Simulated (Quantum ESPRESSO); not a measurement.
```yaml
crystal:
  lattice:
    - [0.00000, 5.62050, 5.62050]
    - [5.62050, 0.00000, 5.62050]
    - [5.62050, 5.62050, 0.00000]
  atoms:
    - { symbol: K, position: [0.75000, 0.75000, 0.75000] }
    - { symbol: K, position: [0.25000, 0.25000, 0.25000] }
    - { symbol: K, position: [0.50000, 0.50000, 0.50000] }
    - { symbol: Bi, position: [0.00000, 0.00000, 0.00000] }
    - { symbol: Cl, position: [0.76082, 0.23918, 0.23918] }
    - { symbol: Cl, position: [0.23918, 0.76082, 0.76082] }
    - { symbol: Cl, position: [0.23918, 0.76082, 0.23918] }
    - { symbol: Cl, position: [0.76082, 0.23918, 0.76082] }
    - { symbol: Cl, position: [0.23918, 0.23918, 0.76082] }
    - { symbol: Cl, position: [0.76082, 0.76082, 0.23918] }
```
The geometry is a computed Materials Project entry, not a measured one. It is K3BiCl6 in Fm-3m; whether this form has been observed was not checked. Stability against distortions was not tested.

A lattice sum over point charges, one formal value an element (K +1, Bi +3, Cl -1), with no Sternheimer factor, costs far less than a self-consistent run. Taken along the main axis of each site's self-consistent tensor, it gives:

| site | V along that axis, point charges (a.u.) |
|---|---|
| Cl (atoms 5, 6, 7, 8, 9, 10) | 0.040 |

Question: How do the values of a PBE PAW density (pw.x of a modified build of Quantum ESPRESSO, JTH datasets) with the all-electron reconstruction of Petrilli and co-workers compare?

Answer: 
| site | Vzz, PAW (a.u.) | PAW over point charges |
|---|---|---|
| Cl | 0.803 | 20 |
  Cores are frozen. Against all-electron runs on small test molecules, this scheme's |Vzz| missed by −3 to −9 % on Cl.
